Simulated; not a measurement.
Input and output of a self-consistent single point for BaTiO3 (P1, 5 atoms in the cell) (unnamed code).

Level of theory: PBE0, default PAW files made with PBE (plane waves; the unnamed code).

```
CELL_PARAMETERS angstrom
      3.99038     0.00000     0.00000
      0.00000     3.99038     0.00000
      0.00000     0.00000     4.10266
ATOMIC_POSITIONS crystal
  Ba 0.49484 0.50327 0.58275
  Ti 0.99360 0.99861 0.11232
  O  0.99317 0.49730 0.06361
  O  0.52780 0.00701 0.05658
  O  0.99059 0.99381 0.54473
```

Reference input (self-consistent single point, DFT, PBE0, plane waves, default PAW files made with PBE): basis.ecutwfc = 30.9 Ry; kpoints.mp_grid.grid = 4 4 4; hamiltonian.xc = pbe0; hamiltonian.pseudopotentials = {kind: paw} (the program's default PAW files); scf.occupations.method = fixed. This run's input differs from it in these lines:

Input for the unnamed code:
```diff
@@ -13,3 +13,3 @@
 basis:
-  ecutwfc: 30.9 Ry
+  ecutwfc: 21.7 Ry
 kpoints:
```

Log, with long lists cut:

```
   [... inner SCF lines left out ...]
SCF 1 stopped early in 6 iterations: F = -10157.723717 eV  dr2 = 1.63e-5
Functional: x = 0.75 pbe(κ = 0.804, μ = 0.2195149727645171) + 0.25 exact, c = pbe(β = 0.06672455060314922)
Exchange kernel: α = 0.2500, full range, Wigner–Seitz truncation, v(0) = 8893.8355 eV·Å³, q-mesh 4×4×4, nearest image of the exchange supercell L = 15.96 Å, …
SCF 2 stopped early in 7 iterations: F = -10161.273141 eV  dr2 = 5.66e-6
hybrid outer 1: dexx = +3.730e-2 eV, tail = 1.30e-4 eV
   [... lines left out ...]
hybrid outer 2: dexx = +3.468e-6 eV, tail = 7.45e-8 eV, Δε = 6.18e-3 eV (about 1.76e-4 eV left of the loop's levels), ΔF = 2.12e-2 eV/Å (tail 2.83e-3)
Exchange kernel: α = 0.2500, full range, Wigner–Seitz truncation, v(0) = 8893.8355 eV·Å³, q-mesh 4×4×4, nearest image of the exchange supercell L = 15.96 Å, …
SCF 4 converged in 2 iterations: F = -10161.273309 eV  dr2 = 3.04e-9
hybrid outer 3: dexx = +2.860e-9 eV, tail = 6.64e-9 eV, Δε = 2.84e-4 eV (about 1.19e-4 eV left of the loop's levels), ΔF = 2.02e-4 eV/Å (tail 4.77e-4)
hybrid SCF converged: 3 outer / 16 inner (+6 warm-up), last move |dexx| = 2.86e-9 eV, tail = 6.64e-9 eV
Stability not checked (fock_operator)
Free energy (F): -10161.273309 eV
Frozen-core exchange: fock
Internal energy: -10161.273309 eV  (E = F + TS)
E sigma→0 (E₀):  -10161.273309 eV
Fermi energy:    8.853827 eV
--- Forces (eV/Å), atoms counted from 1 ---
  atom   1  Ba     0.15951304    -0.11217461     0.27765692
  atom   2  Ti    -0.70273746     0.09877255    -0.51720857
  atom   3  O      0.63400638     0.13556695     0.09233576
  atom   4  O     -0.63836826    -0.19563438     0.18459878
  atom   5  O      0.54752855     0.07351506    -0.03729229
--- Stress (GPa, compression-positive) ---
       -1.782154       0.210002      -0.097544
        0.210001      -3.105220       0.048071
       -0.097544       0.048071       0.748017
  P = ⅓ Tr σ = -1.3798 GPa (-13.798 kbar)
  The stress holds the Pulay correction. Without it, at fixed plane waves, as pw.x and ABINIT print it: P = -25.8306 GPa
```

The run converged, with 22 iterations in all over 4 SCF loops. Against the reference run the free energy goes up by 324 meV/atom, the pressure goes from -0.66 to -1.38 GPa, the largest force goes from 0.956 to 0.878 eV/Å and the gap on the mesh goes from 4.287 to 4.243 eV.

The starting cell comes from a database of computed structures (which also holds hypothetical and non-ambient phases and stackings), without a prior relaxation at this level. Its atoms were displaced at random from the sites of space group no. 99. The unnamed code's pressure includes its estimate of the finite-basis (Pulay) stress. Without the estimate this run gives -25.83 GPa. The cutoff lies below the one recommended for these files.

Cost on one core of a shared machine: roughly 60 s.
